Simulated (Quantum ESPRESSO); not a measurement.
# Quick settings and what they miss: La₂Mg (P1, 6 atoms in the cell)

Self-consistent single point.

```
CELL_PARAMETERS angstrom
      6.61600    -1.96673     0.00000
      6.61600     1.96673     0.00000
     -2.27425     0.00000     7.63685
ATOMIC_POSITIONS crystal
  La 0.15887 0.13316 0.54723
  La 0.84696 0.86544 0.44745
  La 0.17003 0.17391 0.10349
  La 0.82568 0.82801 0.90374
  Mg 0.50395 0.50991 0.77202
  Mg 0.49451 0.48957 0.22607
```

Method of the run: PBEsol, GBRV 1.5 ultrasoft (PBESOL) pseudopotentials (plane waves; Quantum ESPRESSO 7.5).

Base settings: ecutwfc = 40 Ry; ecutrho = 200 Ry; occupations = smearing; smearing = marzari-vanderbilt; degauss = 0.019992 Ry; potentials = {La: la_pbesol_v1.uspp.F.UPF, Mg: mg_pbesol_v1.4.uspp.F.UPF}; K_POINTS = automatic 5 5 2 0 0 0; conv_thr = 1e-10 Ry.

Tight run (finer mesh or higher cutoff; not a proven limit): ecutwfc: 40 Ry → 56 Ry; ecutrho: 200 Ry → 280 Ry; conv_thr: 1e-10 Ry → 7.3e-11 Ry; K_POINTS: automatic 5 5 2 0 0 0 → automatic 7 7 3 0 0 0. It gave Fermi level (on the code's own zero) 9.43 eV; pressure -1.55 GPa; largest force (vector length) 0.294 eV/Å.

Quick runs, as changes from the base:
- A: the base itself
- B: ecutwfc: 40 Ry → 32 Ry; ecutrho: 200 Ry → 160 Ry; smearing: marzari-vanderbilt → gaussian; degauss: 0.019992 Ry → 0.0147 Ry; K_POINTS: automatic 5 5 2 0 0 0 → automatic 2 2 2 0 0 0
- C: ecutwfc: 40 Ry → 20 Ry; ecutrho: 200 Ry → 100 Ry; pseudopotentials: {La: la_pbesol_v1.uspp.F.UPF, Mg: mg_pbesol_v1.4.uspp.F.UPF} → {La: la_lda_v1.uspp.F.UPF, Mg: mg_lda_v1.4.uspp.F.UPF}; K_POINTS: automatic 5 5 2 0 0 0 → automatic 2 2 2 0 0 0 [LDA (PZ)]

Energies are extrapolated to zero smearing width, which holds to low order in the width alone (under cold and Methfessel-Paxton smearing the free energy itself is taken).

Dashes: energy of C, another energy zero; time of C, under 30 s.

† marks runs with another functional, U, potentials or spin treatment: their distance from the tight run is not a convergence error alone.

The count of work is k-points × plane waves × bands × iterations; it is no time. Core times come from one kind of shared machine and are given to one figure; runs under 30 s give none.

The starting cell comes from a database of computed structures (which also holds hypothetical and non-ambient phases and stackings), without a prior relaxation at this level. Its atoms were displaced at random from the sites of space group no. 12. Without a gap this mesh is coarse (it stands for a supercell whose shortest vector is 16 Å).

| run | energy less tight (meV/atom) | pressure less tight (GPa) | largest miss in a force vector (eV/Å) | count of work / tight | core time / tight (rough) |
|---|---|---|---|---|---|
| A | 14.4 | -0.01 | 0.069 | 0.22 | 0.2 |
| B | -182.6 | -2.13 | 0.265 | 0.044 | 0.06 |
| C† | – | -48.39 | 0.242 | 0.022 | – |

Among the runs at the tight run's level, the energy misses run from 14.4 to 182.6 meV/atom.

Left out of this page: 3 runs of the series outside the window shown, repeating another row's setting, or not comparable.
